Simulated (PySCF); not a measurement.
Gas-phase reaction: 3 AlH + 4 AlF3 = AlH3 + 6 AlF2

Method: PySCF energies (xtb for GFN2) plus ideal-gas RRHO corrections (1 bar). † marks an energy on the PBE0/def2-TZVP geometry and frequencies; other levels use their own. CCSD(T) freezes the core. 6-31G* has spherical d functions here. Open shells (unrestricted): AlF2 (multiplicity 2); the rest are closed-shell singlets. GFN2 has no spin-polarisation term. AlH3: computed as isolated molecules; such fragments, hydroxides, amides, oligomers or adducts are transient or little studied in the gas. CCSD(T) isn't extrapolated to the basis-set limit.

```tsv
level	ΔH°(298 K), kJ
CCSD(T)/def2-SVP†	449
CCSD(T)/def2-TZVPP†	___
GFN2-xTB	-70
HF/6-31G*	___
PBE0/def2-QZVP†	310
PBE0/def2-SVP†	___
ωB97M-V/def2-TZVP†	443
```

### Question
What belongs in the gaps?

### Answer

- CCSD(T)/def2-TZVPP†, ΔH°(298 K), kJ: 421
- HF/6-31G*, ΔH°(298 K), kJ: 254
- PBE0/def2-SVP†, ΔH°(298 K), kJ: 348
